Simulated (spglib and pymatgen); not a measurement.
Space group P4₂/mnm (No. 136); a = b = 5.0226 Å, c = 10.0306 Å, α = β = γ = 90.00°

```
atom  site  symmetry       x       y       z
----  ----  --------  ------  ------  ------
Na      4e      2.mm  0.0000  0.0000  0.3362
Sn      2a      m.mm  0.0000  0.0000  0.0000
F       4f      m.2m  0.2792  0.2792  0.0000
F       8j       ..m  0.3123  0.3123  0.3537
```

Question: List all atoms of the conventional cell.

Answer: 18 atoms, in fractional coordinates:

```json
[
 {"atom": "Na", "x": "0.0000", "y": "0.0000", "z": "0.3362"},
 {"atom": "Na", "x": "0.0000", "y": "0.0000", "z": "0.6638"},
 {"atom": "Na", "x": "0.5000", "y": "0.5000", "z": "0.1638"},
 {"atom": "Na", "x": "0.5000", "y": "0.5000", "z": "0.8362"},
 {"atom": "Sn", "x": "0.0000", "y": "0.0000", "z": "0.0000"},
 {"atom": "Sn", "x": "0.5000", "y": "0.5000", "z": "0.5000"},
 {"atom": "F", "x": "0.2208", "y": "0.7792", "z": "0.5000"},
 {"atom": "F", "x": "0.2792", "y": "0.2792", "z": "0.0000"},
 {"atom": "F", "x": "0.7208", "y": "0.7208", "z": "0.0000"},
 {"atom": "F", "x": "0.7792", "y": "0.2208", "z": "0.5000"},
 {"atom": "F", "x": "0.1877", "y": "0.8123", "z": "0.1463"},
 {"atom": "F", "x": "0.1877", "y": "0.8123", "z": "0.8537"},
 {"atom": "F", "x": "0.3123", "y": "0.3123", "z": "0.3537"},
 {"atom": "F", "x": "0.3123", "y": "0.3123", "z": "0.6463"},
 {"atom": "F", "x": "0.6877", "y": "0.6877", "z": "0.3537"},
 {"atom": "F", "x": "0.6877", "y": "0.6877", "z": "0.6463"},
 {"atom": "F", "x": "0.8123", "y": "0.1877", "z": "0.1463"},
 {"atom": "F", "x": "0.8123", "y": "0.1877", "z": "0.8537"}
]
```

Structure: Materials Project mp-8081, relaxed with DFT. Analysis: spglib and pymatgen, 0.01 Å.
